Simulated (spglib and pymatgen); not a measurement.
# Mn2Bi3O7 in Cmc2₁

```cif
data_Bi12Mn8O28
_chemical_formula_sum 'Mn8 Bi12 O28'
_space_group_name_H-M_alt 'Cmc21'
_space_group_IT_number 36
_space_group_name_Hall 'C 2c -2'
_cell_length_a 20.57286
_cell_length_b 5.83318
_cell_length_c 5.80217
_cell_angle_alpha 90.000
_cell_angle_beta 90.000
_cell_angle_gamma 90.000
loop_
_space_group_symop_operation_xyz
  'x, y, z'
  '-x, -y, z+1/2'
  '-x, y, z'
  'x, -y, z+1/2'
  'x+1/2, y+1/2, z'
  '-x+1/2, -y+1/2, z+1/2'
  '-x+1/2, y+1/2, z'
  'x+1/2, -y+1/2, z+1/2'
loop_
_atom_site_label
_atom_site_type_symbol
_atom_site_symmetry_multiplicity
_atom_site_Wyckoff_symbol
_atom_site_fract_x
_atom_site_fract_y
_atom_site_fract_z
_atom_site_occupancy
Mn1 Mn 8 b 0.10579 0.26264 0.49186 1
Bi1 Bi 4 a 0.00000 0.16066 0.08336 1
Bi2 Bi 8 b 0.31510 0.27234 0.46779 1
O1 O 4 a 0.00000 0.21152 0.46815 1
O2 O 8 b 0.28618 0.34493 0.07026 1
O3 O 8 b 0.37749 0.00156 0.24583 1
O4 O 8 b 0.09547 0.02264 0.21350 1
```

Q: Do the factor-group analysis of the Γ-point phonons.

A: Point group mm2, 24 atoms in the primitive cell, 72 modes. Γ = 19A1 + 17A2 + 17B1 + 19B2. Acoustic: A1 + B1 + B2. IR active: 18A1 + 16B1 + 18B2. Raman active: 18A1 + 17A2 + 16B1 + 18B2. Silent: none. (Labels as in phonopy's character tables, standard setting.)

Q: State what symmetry allows for the dielectric, piezoelectric and elastic tensors.

A: 
| Quantity | Result |
|---|---|
| Point group | mm2 |
| Centre of inversion | no |
| Chiral (Sohncke) group | no |
| Spontaneous polarisation | allowed, components z |
| Dielectric tensor | 3 independent; non-zero ε11, ε22, ε33 |
| Piezoelectric tensor | 5 independent; non-zero d15, d24, d31, d32, d33 |
| Elastic tensor | 9 independent; non-zero C11, C12, C13, C22, C23, C33, C44, C55, C66 |

(Cartesian frame: a along x, b in the xy plane; Voigt indices.)

Structure: Materials Project mp-1190266, relaxed with DFT. (spglib and pymatgen; tolerance 0.01 Å.)
